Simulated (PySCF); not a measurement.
Gas-phase reaction: 3 SiO + 6 ClO ⇌ 3 SiOCl₂ + 2 O₃

Energies from PySCF (xtb for GFN2), thermal terms from the rigid-rotor harmonic-oscillator model, ideal gas at 1 bar. † marks an energy on the PBE0/def2-TZVP geometry and frequencies; other levels use their own. 6-31G* has spherical d functions here. Open shells (unrestricted): ClO (multiplicity 2, electronic degeneracy 4); the rest are closed-shell singlets. GFN2 has no spin-polarisation term. Spin-orbit splitting is ignored; it lowers the true energy and changes the entropy of ClO. B3LYP is the form with VWN-RPA correlation. SiOCl₂: computed as isolated molecules; such fragments, hydroxides, amides, oligomers or adducts are transient or little studied in the gas. The harmonic model lacks anharmonicity and excited electronic states, which grow with temperature; levels with a mode under 35 cm⁻¹ are left out. Strong static correlation: O₃.

```
level               ΔE electronic, kJ  ΔH°(298 K), kJ  ΔS°(298 K), J/K  ΔG°(800 K), kJ
------------------  -----------------  --------------  ---------------  --------------
B3LYP/6-31G*                    -1303           -1275             -615            -784
BLYP/def2-TZVP†                 -1250           -1221             -615            -731
GFN2-xTB                        -1719           -1692             -601           -1213
M06-2X/def2-TZVP†               -1342           -1314             -615            -823
PBE/def2-TZVP†                  -1408           -1380             -615            -889
PBE0/def2-QZVP†                 -1359           -1331             -615            -840
r2SCAN/def2-TZVP†               -1448           -1420             -615            -929
LDA/def2-TZVP†                  -1637           -1608             -615           -1117
ωB97M-V/def2-TZVP†              -1348           -1319             -615            -829
ωB97X-V/def2-TZVP†              -1380           -1352             -615            -861
```
ΔH° is lowest at GFN2-xTB and highest at BLYP/def2-TZVP†. No reference value is set beside these.
